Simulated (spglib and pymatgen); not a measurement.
**Ba₃SiO structure problem**

This cell was written in a non-standard basis with a shifted origin.

```cif
data_Ba12O4Si4
_chemical_formula_sum 'Ba12 O4 Si4'
_space_group_name_H-M_alt 'P 1'
_space_group_IT_number 1
_cell_length_a 10.80879
_cell_length_b 7.69822
_cell_length_c 15.28061
_cell_angle_alpha 120.251
_cell_angle_beta 44.980
_cell_angle_gamma 90.000
loop_
_space_group_symop_operation_xyz
  'x, y, z'
loop_
_atom_site_label
_atom_site_type_symbol
_atom_site_fract_x
_atom_site_fract_y
_atom_site_fract_z
_atom_site_occupancy
Ba1 Ba 0.54349 0.29350 0.02528 1
Ba2 Ba 0.69938 0.69922 0.15922 1
Ba3 Ba 0.03984 0.27910 0.23910 1
Ba4 Ba 0.19573 0.14126 0.37304 1
Ba5 Ba 0.11972 0.12004 0.65922 1
Ba6 Ba 0.69938 0.12004 0.65922 1
Ba7 Ba 0.19573 0.10564 0.87304 1
Ba8 Ba 0.54349 0.25788 0.52528 1
Ba9 Ba 0.03984 0.69992 0.73910 1
Ba10 Ba 0.11972 0.69922 0.15922 1
Ba11 Ba 0.61950 0.69992 0.73910 1
Ba12 Ba 0.61950 0.27910 0.23910 1
O1 O 0.86961 0.19957 0.94916 1
O2 O 0.36961 0.19957 0.44916 1
O3 O 0.36961 0.19957 0.94916 1
O4 O 0.86961 0.19957 0.44916 1
Si1 Si 0.10824 0.74846 0.96053 1
Si2 Si 0.10824 0.67342 0.46053 1
Si3 Si 0.63098 0.65068 0.93779 1
Si4 Si 0.63098 0.72572 0.43779 1
```

Q: What is the symmetry of this crystal? Give space group, standard cell and sites.

A: Orthorhombic, point group mmm, Pearson symbol oP20; the primitive cell holds 20 atoms. Sites, in one of the equivalent choices of origin:

Space group Pnma (No. 62); a = 7.6982 Å, b = 10.8088 Å, c = 7.5766 Å, α = 90.00°, β = 90.00°, γ = 90.00°

```csv
atom,site,symmetry,x,y,z
Ba,4c,.m.,0.4822,0.2500,0.0761
Ba,8d,1,0.2104,0.5398,0.2101
Si,4c,.m.,0.0375,0.2500,0.9886
O,4b,-1,0.0000,0.0000,0.5000
```

Structure: Materials Project mp-755363, relaxed with DFT. Worked out with spglib and pymatgen to 0.01 Å.
